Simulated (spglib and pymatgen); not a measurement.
```yaml
crystal:
  lattice:
    - [-4.65515, 4.65515, 4.65515]
    - [4.65515, -4.65515, 4.65515]
    - [4.65515, 4.65515, -4.65515]
  atoms:
    - { symbol: Sb, position: [0.15444, 0.33954, 0.49398] }
    - { symbol: Sb, position: [0.84556, 0.66046, 0.50602] }
    - { symbol: Sb, position: [0.84556, 0.33954, 0.18510] }
    - { symbol: Sb, position: [0.15444, 0.66046, 0.81490] }
    - { symbol: Sb, position: [0.49398, 0.15444, 0.33954] }
    - { symbol: Sb, position: [0.50602, 0.84556, 0.66046] }
    - { symbol: Sb, position: [0.18510, 0.84556, 0.33954] }
    - { symbol: Sb, position: [0.81490, 0.15444, 0.66046] }
    - { symbol: Sb, position: [0.33954, 0.49398, 0.15444] }
    - { symbol: Sb, position: [0.66046, 0.50602, 0.84556] }
    - { symbol: Sb, position: [0.33954, 0.18510, 0.84556] }
    - { symbol: Sb, position: [0.66046, 0.81490, 0.15444] }
    - { symbol: Rh, position: [0.50000, 0.50000, 0.50000] }
    - { symbol: Rh, position: [0.00000, 0.00000, 0.50000] }
    - { symbol: Rh, position: [0.50000, 0.00000, 0.00000] }
    - { symbol: Rh, position: [0.00000, 0.50000, 0.00000] }
```

**Question.** Compute the reciprocal basis b1, b2, b3 (a_i·b_j = 2π δ_ij).

**Answer.** rows in 1/Å:
```
0.0000  0.6749  0.6749
0.6749  0.0000  0.6749
0.6749  0.6749  0.0000
```

Zone volume 0.6147 Å⁻³.

**Question.** Reduce the Γ-centred 5×5×5 Monkhorst–Pack mesh by symmetry and time reversal: how many points are left?

**Answer.** 11 of 125.

Structure: Materials Project mp-2395, relaxed with DFT. Worked out with spglib and pymatgen to 0.01 Å.
